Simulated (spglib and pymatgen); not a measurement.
# GdCoSi3 in I4mm

Space group I4mm (No. 107); a = b = 4.0717 Å, c = 9.6364 Å, α = β = γ = 90.00°

```json
[
 {"atom": "Gd", "site": "2a", "symmetry": "4mm", "x": "0.0000", "y": "0.0000", "z": "0.0024"},
 {"atom": "Co", "site": "2a", "symmetry": "4mm", "x": "0.0000", "y": "0.0000", "z": "0.6612"},
 {"atom": "Si", "site": "2a", "symmetry": "4mm", "x": "0.0000", "y": "0.0000", "z": "0.4298"},
 {"atom": "Si", "site": "4b", "symmetry": "2mm.", "x": "0.0000", "y": "0.5000", "z": "0.2618"}
]
```

Q: What layers does a cut along (110) meet, and what is the surface unit cell?

A: Surface mesh 5.613 Å × 5.613 Å, angle 118.3°, area 27.74 Å². The stacking repeats (up to a lateral shift) every 2.879 Å. Layers (atoms within 0.1 Å grouped), per mesh:

| layer | height (Å) | atoms | gap to next (Å) |
|---|---|---|---|
| 1 | 0.00 | Si2 | 1.44 |
| 2 | 1.44 | Co Gd Si | 1.44 |

Structure: Materials Project mp-1069379, relaxed with DFT. Analysis: spglib and pymatgen, 0.01 Å.
